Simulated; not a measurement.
# TiPbS3 (built on the sites of a database entry of ZrPbO3): a soft mode frozen in, part 2 of 3

Aim: this structure of TiPbS3 (built on the sites of a database entry of ZrPbO3) is to be tested for unstable modes, and one is followed downhill.

DFT PBEsol, scalar-relativistic, plane waves, norm-conserving pseudopotentials.

So far. Step 2 (Response at finite wavevector): Symmetry leaves 2 wavevectors to solve. The lowest mode among them, the acoustic zeros apart, lies at Γ and is imaginary, 60.6i cm⁻¹, so the energy falls along it. Step 3 (The mode frozen in, largest atomic shift 0 Å): The run ends at a pressure of 0.00 GPa, with forces up to 3.9e-4 eV/Å.

The structure was built from a prototype and need not be the compound's stable phase.

## 4. The mode frozen in, largest atomic shift 0.14 Å

The atoms are moved along the unstable eigenvector, the largest shift by 0.14 Å, with the cell fixed.

The input, input.yaml:

```yaml
crystal:
  lattice:
    - [4.6856399981, 0.0, 0.0]
    - [0.0, 3.3204805526, 3.5297988225]
    - [0.0, -3.3204805526, 3.5297988225]
  atoms:
    - { symbol: Ti, position: [0.5, 0.5046777771, 0.4939874346] }
    - { symbol: Pb, position: [0.0, 0.9545751204, 0.9412913326] }
    - { symbol: S, position: [0.5, 0.5309846109, 0.0451843536] }
    - { symbol: S, position: [0.5, 0.028049862, 0.587219481] }
    - { symbol: S, position: [0.0, 0.5497933401, 0.5782366877] }
kpoints:
  mp_grid: { grid: [8, 6, 6] }
hamiltonian:
  xc: pbesol
  pseudopotentials: { kind: nc }
scf:
  occupations: { method: gaussian, width: 0.01 }
output:
  forces: true
  stress: true
  eigenvalues: true
  write_density: true
  write_potential: true
  elf: true
  volumetric_format: npy
```

Started as:

```
$ dft run input.yaml --threads 8 --pin off --max-ram 14336MiB --backend cpu --events-out ev --progress --plain --runs-dir out
```

Numbers of over 12 decimals in the logs are rounded to 6 here.

What it wrote:

```text
[...]
Crystal: 5 atoms, lattice volume = 109.837 Å³
Basis set: ecut = 1142.878222 eV, 9633 PW (Γ), exchange–correlation on 108×108×108 points (8 copies of the dense FFT grid, shifted against one another)
Bands: 27, of which v1, the nominal top of the filled ones, is band 22 counted from 1 (21 counted from 0)
Symmetry: 2 space group operations
[...]
k-point 0: bands = [... 18 lower, 6.5045, 6.5670, 6.7760, 7.1027, 8.2659, 9.0941, 9.1257, 9.9786, ... 1 higher]
  k-point 1: bands = [... 18 lower, 6.2887, 6.5950, 6.6081, 7.0655, 8.3276, 9.2615, 9.3357, 9.9501, ... 1 higher]
  k-point 2: bands = [... 18 lower, 5.9989, 6.6240, 6.6336, 7.1115, 8.4056, 9.6020, 9.7347, 9.7947, ... 1 higher]
  k-point 99: bands = [... 18 lower, 4.8218, 7.8583, 7.9537, 8.0957, 9.3116, 9.3430, 9.4948, 12.1868, ... 1 higher]
[key lines of the parts left out:]
SCF converged after 12 iterations
Free energy (F): -4416.078288 eV
Fermi energy:    8.180825 eV
P = ⅓ Tr σ = 0.2365 GPa (2.365 kbar)
```

Run time: 28 s. Hardware: 8 threads of Arm Neoverse V2, shared host; peak memory 1.4 GiB; 2.9 min of CPU time.

This step gave:

| Property | Result |
| --- | --- |
| pressure | 0.2365 GPa |
| gap on the k-mesh | 0.1702 eV |
| energy from the undistorted cell | -1.539 meV/atom |

The energy, extrapolated to zero smearing, is -1.54 meV/atom against the undistorted cell.

The run ends at a pressure of 0.24 GPa, with forces up to 0.18 eV/Å.

## 5. Energy along the mode, all amplitudes (two of the runs are shown above)

An imaginary frequency means negative curvature, so the energy should fall and then rise again as anharmonic terms take over.

This step gave:

```yaml
depth_at_the_lowest_point_sampled: 1.539 meV/atom
largest_atomic_shift_at_that_point: 0.14 Å
```

The energy from the parent by largest atomic shift:

```csv
largest atomic shift (Å),energy from the parent (meV/atom)
0.000,0
0.040,-0.213
0.080,-0.754
0.140,-1.54
0.220,-0.195
0.320,11.0
```

Displacement at unit largest shift by atom:

```csv
atom,x (Å),y (Å),z (Å),size
Ti1,0.000,0.254,0.000,0.254
Pb2,0.000,0.315,0.000,0.315
S3,0.000,-0.870,-0.493,1.000
S4,0.000,-0.870,0.493,1.000
S5,0.000,-0.675,0.000,0.675
```

The lowest of the steps tried is at 0.14 Å, 1.54 meV/atom below the parent; the bottom of the well need not coincide with a step.

## 6. Relaxing from the distorted cell

Starting from the lowest point found, all atoms and the cell are let go, so that strain and other modes of the same symmetry can join in.

input.yaml: that of step 4 with these lines changed.

```diff
@@ -22,5 +22,6 @@
   eigenvalues: true
-  write_density: true
-  write_potential: true
-  elf: true
-  volumetric_format: npy
+relax:
+  adjacent_minimum: "off"
+  f_tol: 0.002
+  max_steps: 120
+  cell: { stress_tol: 0.03 }
```

What it wrote:

```text
[...]
Crystal: 5 atoms, lattice volume = 109.837 Å³
Basis set: ecut = 1142.878222 eV, 9633 PW (Γ), exchange–correlation on 108×108×108 points (8 copies of the dense FFT grid, shifted against one another)
Bands: 27, of which v1, the nominal top of the filled ones, is band 22 counted from 1 (21 counted from 0)
Symmetry: 2 space group operations
[...]
k-points: 100 of 288 (time reversal used)
[...]
SCF iter   1: F=—  HF=-4419.386224 eV  |F-HF|=—  |Δ(HF+E_count)|=         —  Δρ=1.10e-1  dr2=3.11e1  ethr=3.10e-3  ⟨swp⟩=8.9  Hψ=14109  notcnv=0
[...]
SCF iter  12: F=-4416.078288 eV  HF=-4416.078288 eV  |F-HF|=1.85e-8  |Δ(HF+E_count)|=   2.50e-8  Δρ=6.78e-6  dr2=3.45e-8  ethr=2.27e-10  ⟨swp⟩=13.3  Hψ=17731  notcnv=0
SCF 1 converged in 12 iterations: F = -4416.078288 eV  dr2 = 3.45e-8
relax step   1: F+E_penalty+E_count = -4416.07828783 eV  Δ(F+E_penalty+E_count) = +0.000e0 eV  max|allowed force component| = 1.640e-1 eV/Å  Δτ_max = 0.0000 Å  P = +0.236 GPa  Ω = 109.837 Å³  (12 SCF iters, dr2 threshold 1.00e-7 eV, accepted)
Crystal: 5 atoms, lattice volume = 109.971 Å³
Basis set: ecut = 1142.878222 eV, 9651 PW (Γ), exchange–correlation on 108×108×108 points (8 copies of the dense FFT grid, shifted against one another)
[...]
SCF iter   6: F=-4416.090487 eV  HF=-4416.090487 eV  |F-HF|=2.36e-8  |Δ(HF+E_count)|=   1.44e-7  Δρ=9.57e-6  dr2=1.65e-7  ethr=1.14e-9  ⟨swp⟩=7.1  Hψ=13396  notcnv=0
SCF 2 converged in 6 iterations: F = -4416.090487 eV  dr2 = 1.65e-7
relax step   2: F+E_penalty+E_count = -4416.09048738 eV  Δ(F+E_penalty+E_count) = -1.220e-2 eV  max|allowed force component| = 7.880e-2 eV/Å  Δτ_max = 0.0469 Å  P = -0.029 GPa  Ω = 109.971 Å³  energy of the carried Pulay correction = -4.417e-6 eV  (6 SCF iters, dr2 threshold 5.00e-7 eV, accepted)
Crystal: 5 atoms, lattice volume = 109.449 Å³
Basis set: ecut = 1142.878222 eV, 9617 PW (Γ), exchange–correlation on 108×108×108 points (8 copies of the dense FFT grid, shifted against one another)
[...]
SCF iter   7: F=-4416.108683 eV  HF=-4416.108683 eV  |F-HF|=2.00e-8  |Δ(HF+E_count)|=   8.25e-7  Δρ=1.01e-5  dr2=1.27e-7  ethr=1.14e-9  ⟨swp⟩=7.2  Hψ=13361  notcnv=0
SCF 3 converged in 7 iterations: F = -4416.108683 eV  dr2 = 1.27e-7
relax step   3: F+E_penalty+E_count = -4416.10868252 eV  Δ(F+E_penalty+E_count) = -1.820e-2 eV  max|allowed force component| = 3.211e-1 eV/Å  Δτ_max = 0.1458 Å  P = +0.743 GPa  Ω = 109.449 Å³  energy of the carried Pulay correction = +1.288e-5 eV  (7 SCF iters, dr2 threshold 5.00e-7 eV, accepted)
[... from here on, the SCF cycles and remarks between the steps are left out ...]
relax step   4: F+E_penalty+E_count = -4416.12228483 eV  Δ(F+E_penalty+E_count) = -1.360e-2 eV  max|allowed force component| = 2.656e-1 eV/Å  Δτ_max = 0.1511 Å  P = +0.832 GPa  Ω = 110.215 Å³  energy of the carried Pulay correction = -1.247e-5 eV  (7 SCF iters, dr2 threshold 5.00e-7 eV, accepted)
relax step   5: F+E_penalty+E_count = -4416.12324546 eV  Δ(F+E_penalty+E_count) = -9.606e-4 eV  max|allowed force component| = 2.050e-1 eV/Å  Δτ_max = 0.0837 Å  P = -1.392 GPa  Ω = 114.588 Å³  energy of the carried Pulay correction = -1.540e-4 eV  (7 SCF iters, dr2 threshold 5.00e-7 eV, accepted)
relax step   6: F+E_penalty+E_count = -4416.14862906 eV  Δ(F+E_penalty+E_count) = -2.538e-2 eV  max|allowed force component| = 7.316e-2 eV/Å  Δτ_max = 0.0519 Å  P = -0.087 GPa  Ω = 113.789 Å³  energy of the carried Pulay correction = -1.285e-4 eV  (7 SCF iters, dr2 threshold 5.00e-7 eV, accepted)
relax step   7: F+E_penalty+E_count = -4416.14953525 eV  Δ(F+E_penalty+E_count) = -9.062e-4 eV  max|allowed force component| = 4.590e-2 eV/Å  Δτ_max = 0.0383 Å  P = -0.085 GPa  Ω = 114.231 Å³  energy of the carried Pulay correction = -1.426e-4 eV  (6 SCF iters, dr2 threshold 3.34e-7 eV, accepted)
relax step   8: F+E_penalty+E_count = -4416.14988847 eV  Δ(F+E_penalty+E_count) = -3.532e-4 eV  max|allowed force component| = 7.627e-3 eV/Å  Δτ_max = 0.0099 Å  P = +0.016 GPa  Ω = 114.082 Å³  energy of the carried Pulay correction = -1.379e-4 eV  (6 SCF iters, dr2 threshold 1.32e-7 eV, accepted)
relax step   9: F+E_penalty+E_count = -4416.14991541 eV  Δ(F+E_penalty+E_count) = -2.694e-5 eV  max|allowed force component| = 3.611e-3 eV/Å  Δτ_max = 0.0037 Å  P = +0.007 GPa  Ω = 114.124 Å³  energy of the carried Pulay correction = -1.392e-4 eV  (6 SCF iters, dr2 threshold 8.58e-9 eV, accepted)
relax step  10: F+E_penalty+E_count = -4416.14991876 eV  Δ(F+E_penalty+E_count) = -3.346e-6 eV  max|allowed force component| = 4.883e-4 eV/Å  Δτ_max = 0.0009 Å  P = +0.001 GPa  Ω = 114.166 Å³  energy of the carried Pulay correction = -1.406e-4 eV  (6 SCF iters, dr2 threshold 8.15e-10 eV, accepted)
relax step  11: F+E_penalty+E_count = -4416.15103890 eV  Δ(F+E_penalty+E_count) = -1.120e-3 eV  max|allowed force component| = 4.996e-4 eV/Å  Δτ_max = 0.0000 Å  P = +0.021 GPa  Ω = 114.166 Å³  stress off target by 5.56e-2 GPa  SCF on the basis re-selected at this cell (its energy is not comparable with the rows above)  (7 SCF iters)
relax step  12: F+E_penalty+E_count = -4416.15113045 eV  Δ(F+E_penalty+E_count) = -9.155e-5 eV  max|allowed force component| = 3.678e-4 eV/Å  Δτ_max = 0.0049 Å  P = +0.003 GPa  Ω = 114.429 Å³  energy of the carried Pulay correction = -8.440e-6 eV  (6 SCF iters, dr2 threshold 7.73e-9 eV, accepted)
relax step  13: F+E_penalty+E_count = -4416.15113881 eV  Δ(F+E_penalty+E_count) = -8.357e-6 eV  max|allowed force component| = 4.986e-4 eV/Å  Δτ_max = 0.0025 Å  P = +0.000 GPa  Ω = 114.552 Å³  energy of the carried Pulay correction = -1.247e-5 eV  (8 SCF iters, accepted)
[...]
SCF iter   6: F=-4416.151152 eV  HF=-4416.151152 eV  |F-HF|=3.64e-12  |Δ(HF+E_count)|=  9.09e-12  Δρ=1.01e-7  dr2=4.89e-12  ethr=1.00e-12  ⟨swp⟩=5.4  Hψ=13513  notcnv=0
SCF 14 converged in 6 iterations: F = -4416.151152 eV  dr2 = 4.89e-12
relax step  14: F+E_penalty+E_count = -4416.15115175 eV  Δ(F+E_penalty+E_count) = -1.294e-5 eV  max|allowed force component| = 4.980e-4 eV/Å  Δτ_max = 0.0000 Å  P = +0.000 GPa  Ω = 114.552 Å³  stress off target by 2.30e-3 GPa  SCF on the basis re-selected at this cell (its energy is not comparable with the rows above)  (6 SCF iters)
[...]
SCF converged after 6 iterations
Free energy (F): -4416.151152 eV
[...]
Internal energy: -4416.151152 eV  (E = F + TS)
E sigma→0 (E₀):  -4416.151152 eV
Entropy (-TS):   -0.000000 eV (-0.000 meV/atom)
Fermi energy:    7.653159 eV
[...]
--- Forces (eV/Å), atoms counted from 1 ---
  atom   1  Ti     0.00000000    -0.00049812     0.00049210
  atom   2  Pb     0.00000000    -0.00016114     0.00010018
  atom   3  S      0.00000000     0.00037380    -0.00031677
  atom   4  S     -0.00000000     0.00016184    -0.00014980
  atom   5  S      0.00000000     0.00012314    -0.00012539
  max |Σ_I F_I| component: 4.75e-7 eV/Å
--- Stress (GPa, compression-positive) ---
       -0.000659       0.000000       0.000000
        0.000000       0.000021      -0.000897
        0.000000      -0.000897       0.001946
  P = ⅓ Tr σ = 0.0004 GPa (0.004 kbar)
--- Band table (eV; the first three rows and the last of 100) ---
  k-point 0: bands = [... 18 lower, 5.6199, 5.8306, 6.4135, 6.4135, 7.6776, 9.2098, 9.2107, 9.6671, ... 1 higher]
  k-point 1: bands = [... 18 lower, 5.5709, 5.7206, 6.4054, 6.4055, 7.6811, 9.2703, 9.2711, 9.4635, ... 1 higher]
  k-point 2: bands = [... 18 lower, 5.4771, 5.7985, 6.3826, 6.3828, 7.6880, 8.9996, 9.3983, 9.3988, ... 1 higher]
  k-point 99: bands = [... 18 lower, 4.6369, 7.0364, 7.0365, 7.6254, 8.5183, 8.5183, 8.9927, 10.4664, ... 1 higher]
--- Relaxed structure (12 steps of the walk, 12 accepted, 2 SCFs on fresh bases) ---
  F+E_penalty+E_count = -4416.15115175 eV   max|allowed force component| = 4.980e-4 eV/Å   (the final SCF, on the basis selected at the relaxed cell)
  cell:  # Å, volume = 114.5519 Å³
    - [4.642694, 2.6655000832484715e-17, -3.6049595507678825e-17]
    - [-8.267901054394434e-18, 3.276444, 3.289604]
    - [-4.60460538487583e-17, -3.765660, 3.749810]
  atoms:
    - { symbol: Ti, position: [0.500000, 0.513609, 0.475158] }
    - { symbol: Pb, position: [7.409225799251736e-18, 1.013667, 0.906209] }
    - { symbol: S, position: [0.500000, 0.513597, 0.070594] }
    - { symbol: S, position: [0.500000, 0.013610, 0.596948] }
    - { symbol: S, position: [-4.324653196071676e-18, 0.513598, 0.597010] }
```

It took 3.6 min on 8 threads; peak memory 1.6 GiB.

The steps of the relaxation:

```csv
step,energy less that of the first step (eV),largest force component (eV/Å),pressure (GPa),volume (Å³)
1,0.0000,0.1640,0.24,109.84
2,-0.0122,0.0788,-0.03,109.97
3,-0.0304,0.3211,0.74,109.45
4,-0.0440,0.2656,0.83,110.21
5,-0.0450,0.2050,-1.39,114.59
6,-0.0703,0.0732,-0.09,113.79
7,-0.0712,0.0459,-0.08,114.23
8,-0.0716,0.0076,0.02,114.08
9,-0.0716,0.0036,0.01,114.12
10,-0.0716,0.0005,0.00,114.17
11*,-0.0728,0.0005,0.02,114.17
12,-0.0728,0.0004,0.00,114.43
13,-0.0729,0.0005,0.00,114.55
14*,-0.0729,0.0005,0.00,114.55
```

Relaxation steps marked * repeat the geometry before them on a plane-wave basis chosen anew for their cell, so energy and pressure can jump there.

Forces are held to the 2 operations that the run works with; a distortion that breaks them can't arise in this run.

```csv
cell as run,before,after,change
a (Å),4.686,4.643,-0.9 %
b (Å),4.846,4.643,-4.2 %
c (Å),4.846,5.314,+9.7 %
α (°),86.50,90.01,+4.1 %
volume (Å³/atom),21.97,22.91,+4.3 %
```

The atoms that moved most (Å, as changes of fractional coordinates times the final cell):

```csv
atom,dx,dy,dz,length
Pb2,0.000,0.326,0.063,0.332
S5,0.000,-0.189,-0.049,0.195
S3,0.000,-0.153,0.038,0.157
Ti1,0.000,0.100,-0.041,0.108
S4,0.000,-0.084,-0.011,0.085
```

The relaxed structure:

```cif
data_structure
_symmetry_space_group_name_H-M 'P 1'
_symmetry_Int_Tables_number 1
_cell_length_a 4.6427
_cell_length_b 4.6429
_cell_length_c 5.3143
_cell_angle_alpha 90.006
_cell_angle_beta 90.000
_cell_angle_gamma 90.000
_cell_volume 114.55
loop_
_atom_site_label
_atom_site_type_symbol
_atom_site_fract_x
_atom_site_fract_y
_atom_site_fract_z
_atom_site_occupancy
Ti1 Ti 0.50000 0.51361 0.47516 1
Pb2 Pb 0.00000 0.01367 0.90621 1
S3 S 0.50000 0.51360 0.07059 1
S4 S 0.50000 0.01361 0.59695 1
S5 S 0.00000 0.51360 0.59701 1
```

Numbers from this step:

- pressure: 4.36e-4 GPa
- volume per atom: 22.91 Å³
- gap on the k-mesh: 0.05118 eV

The distorted start has space group Pm; the relaxation ends in P4mm.

## 7. The new phase in its own primitive cell

The relaxed structure is symmetrised, reduced to its primitive cell and relaxed tightly, as its phonons need.

input.yaml, the sections that differ from step 6:

```yaml
crystal:
  lattice:
    - [4.6428001751, 0.0, 0.0]
    - [0.0, 4.6428001751, 0.0]
    - [0.0, 0.0, 5.3142518843]
  atoms:
    - { symbol: Ti, position: [0.5, 0.5, 0.4751583104] }
    - { symbol: Pb, position: [0.0, 0.0, 0.9062093984] }
    - { symbol: S, position: [0.5, 0.5, 0.0705939854] }
    - { symbol: S, position: [0.5, 0.0, 0.5969480908] }
    - { symbol: S, position: [0.0, 0.5, 0.5969480908] }
kpoints:
  mp_grid: { grid: [6, 6, 6] }
relax:
  adjacent_minimum: "off"
  f_tol: 0.001
  max_steps: 60
  cell: { stress_tol: 0.01 }
# hamiltonian, scf, output: as in step 6
```

What it wrote:

```text
[...]
Crystal: 5 atoms, lattice volume = 114.552 Å³
Basis set: ecut = 1142.878222 eV, 10041 PW (Γ), exchange–correlation on 108×108×120 points (8 copies of the dense FFT grid, shifted against one another)
Bands: 27, of which v1, the nominal top of the filled ones, is band 22 counted from 1 (21 counted from 0)
Symmetry: 8 space group operations
[...]
--- Relaxed structure (3 steps of the walk, 3 accepted, 1 SCFs on fresh bases) ---
[...]
cell:  # Å, volume = 114.5578 Å³
    - [4.642976, 0.0, 0]
    - [0.0, 4.642976, 0.0]
    - [0, 0.0, 5.314124]
  atoms:
    - { symbol: Ti, position: [0.5, 0.5, 0.475157] }
    - { symbol: Pb, position: [0, 0.0, 0.906167] }
    - { symbol: S, position: [0.5, 0.5, 0.070582] }
    - { symbol: S, position: [0.5, 0.0, 0.596976] }
    - { symbol: S, position: [0, 0.5, 0.596976] }
[key lines of the parts left out:]
SCF converged after 10 iterations
Free energy (F): -4416.150902 eV
Fermi energy:    7.652194 eV
P = ⅓ Tr σ = -0.0002 GPa (-0.002 kbar)
```

Wall time 26 s (8 threads); peak memory 1.1 GiB.

Little changed from the start: no atom moved by 0.005 Å and no cell edge by 0.1 %.

This step gave:

* pressure: -2.28e-4 GPa
* gap on the k-mesh: 0.05114 eV
* direct gap on mesh: 0.7437 eV

The largest force component left is 0.28 meV/Å and the pressure is 0.000 GPa, within the tolerances set. The cell now holds 22.91 Å³/atom.

(Part 2 of 3 ends here.)

[Logs are printed without paths, hosts, clocks, repeated set-up lines and the standing remarks that a program may print on its own settings, such as how far it seeks lower states.]

[Hosts, paths, dates, database ids (printed as entryN), source tags and the programs' standing remarks are cut or masked in the printed files.]
